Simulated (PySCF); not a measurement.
Gas-phase reaction: 2 SiHCl3 + 2 SiH → 3 SiCl2 + SiH4

Method: PySCF energies plus ideal-gas RRHO corrections (1 bar). 'Table' is the NASA 1993 thermochemical table (part measured, part estimated). † marks an energy on the PBE0/def2-TZVP geometry and frequencies; other levels use their own. CCSD(T) freezes the core. 6-31G* has spherical d functions here. Open shells (unrestricted): SiH (multiplicity 2, electronic degeneracy 4); the rest are closed-shell singlets. Spin-orbit splitting is ignored; it lowers the true energy and changes the entropy of SiH. CCSD(T) isn't extrapolated to the basis-set limit; its ΔH°(298 K) is -202.7 kJ in def2-SVP and -212.2 kJ in def2-TZVPP. The harmonic model lacks anharmonicity and excited electronic states, which grow with temperature; levels with a mode under 35 cm⁻¹ are left out. The table's entry may be an old estimate for SiHCl3, SiH, SiCl2 (not checked at source). Warning, large T1 diagnostic: SiH (CCSD(T)/def2-TZVPP†).

| level | ΔH°(298 K), kJ | minus table | ΔG°(2000 K), kJ |
|---|---|---|---|
| table | -232.4 | - | -255.3 |
| CCSD(T)/def2-TZVPP† | -212.2 | 20.2 | -235.8 |
| HF/6-31G* | -113.8 | 118.6 | -142.6 |
| PBE0/def2-QZVP† | -227.5 | 4.9 | -251.2 |
| PBE0/def2-SVP† | -227.9 | 4.5 | -251.6 |
| r2SCAN/def2-TZVP† | -219.3 | 13.1 | -243.0 |
| LDA/def2-TZVP† | -286.3 | -53.9 | -310.0 |
| ωB97M-V/def2-TZVP† | -254.1 | -21.7 | -277.8 |
| ωB97X-V/def2-TZVP† | -215.6 | 16.8 | -239.3 |
